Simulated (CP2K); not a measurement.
The C K edge of thioacetamide was computed by TDDFT (CP2K XAS_TDP, aug-cc-pVDZ, TDA) at these levels: BHandHLYP, PBEh(45%) and PBEh(45%) + GW2X. The first three lines of C1 (bonded to C and 3 H) with a strength over 0.0015, energy in eV and strength:

```tsv
run	first	second	third
1	290.25 (0.008)	291.05 (0.020)	291.57 (0.002)
2	286.09 (0.009)	286.90 (0.022)	287.41 (0.022)
3	283.95 (0.008)	284.74 (0.020)	285.26 (0.002)
```

Question: Which run is which?

Run 1: PBEh(45%) + GW2X (45 % exact exchange). Run 2: BHandHLYP (50 % exact exchange). Run 3: PBEh(45%) (45 % exact exchange). Self-interaction lifts the core level, so the uncorrected lines rise with the share of exact exchange. The GW2X run keeps the spacings of its parent: 0.80 eV between the first two lines in run 1, 0.79 eV in run 3. Its shift is +6.30 eV, since the Kohn–Sham level at this share of exchange lies that far above the quasiparticle level.

Wall times in the study that this comes from, which may hold more runs than are used here (CP2K, core-level spectrum, C2H5NS, 9 atoms, basis aug-cc-pVDZ), all on 2 threads of Arm Neoverse V1, shared host:

| level | runs | wall time |
| --- | --- | --- |
| PBEh(45%), all-electron | 2 | 20 to 46 s each |
| BHandHLYP, all-electron | 1 | 46 s |

[Banner, clock and machine lines of the logs are left out without a mark of their own.]

[Logs are printed without paths, hosts, clocks, repeated set-up lines and the standing remarks that a program may print on its own settings, such as how far it seeks lower states.]

[Hosts, paths, dates, database ids (printed as entryN), source tags and the programs' standing remarks are cut or masked in the printed files.]
